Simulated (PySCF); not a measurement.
C₃H₇BO₂, SMILES C(O)(=O)B(C)C.

Geometry optimised at B3LYP-D3(BJ)/def2-SVP. Other conformers were not sampled.

The numbers are results of TDA-PBE/def2-SVPD run with PySCF 2.14.0, not measurements.

Vertical excitations. The molecule is in vacuum.

### Question
List the lowest excited states. (Estimate from the structure and the level; the computed values follow.)

### Answer

| state | energy (eV) | λ (nm) | f | main pairs |
|---|---|---|---|---|
| S1 | 4.62 | 268 | 0.027 | HOMO→LUMO 96 % |
| S2 | 5.43 | 228 | 0.007 | HOMO→LUMO+1 99 % |
| S3 | 5.87 | 211 | 0.001 | HOMO−1→LUMO 94 % |
| S4 | 5.98 | 207 | 0.022 | HOMO→LUMO+2 96 % |
| S5 | 6.22 | 199 | 0.000 | HOMO−2→LUMO 95 % |
| S6 | 6.52 | 190 | 0.110 | HOMO→LUMO+3 95 % |
| S7 | 6.65 | 186 | 0.010 | HOMO−3→LUMO 97 % |
| S8 | 7.11 | 174 | 0.057 | HOMO−2→LUMO+1 66 %, HOMO−1→LUMO+1 25 % |
| S9 | 7.16 | 173 | 0.005 | HOMO→LUMO+4 97 % |
| S10 | 7.45 | 166 | 0.005 | HOMO−1→LUMO+2 99 % |
| T1 | 4.00 | 310 | 0 | HOMO→LUMO 100 % |
| T2 | 4.79 | 259 | 0 | HOMO→LUMO+1 99 % |
| T3 | 5.53 | 224 | 0 | HOMO−1→LUMO 71 %, HOMO−2→LUMO 28 % |
| T4 | 5.81 | 213 | 0 | HOMO→LUMO+2 74 %, HOMO−2→LUMO 14 % |
Triplets are in the Tamm–Dancoff approximation.
